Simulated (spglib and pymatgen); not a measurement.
Space group Cmcm (No. 63); a = 3.8719 Å, b = 14.7024 Å, c = 10.1796 Å, α = β = γ = 90.00°

```
atom  site  symmetry       x       y       z
----  ----  --------  ------  ------  ------
Zr      4a     2/m..  0.0000  0.0000  0.0000
Tl      4c       m2m  0.0000  0.2502  0.7500
Cu      4c       m2m  0.0000  0.4649  0.2500
Se      8f       m..  0.0000  0.3753  0.0524
Se      4c       m2m  0.0000  0.0665  0.2500
```

Q: Decompose the zone-centre vibrations into irreducible representations and say which are IR or Raman active.

A: Point group mmm, 12 atoms in the primitive cell, 36 modes. Γ = 5Ag + 4B1g + B2g + 5B3g + 2Au + 7B1u + 7B2u + 5B3u. Acoustic: B1u + B2u + B3u. IR active: 6B1u + 6B2u + 4B3u. Raman active: 5Ag + 4B1g + B2g + 5B3g. Silent: 2Au. (Labels as in phonopy's character tables, standard setting.)

Structure: Materials Project mp-7050, relaxed with DFT. (spglib and pymatgen; tolerance 0.01 Å.)
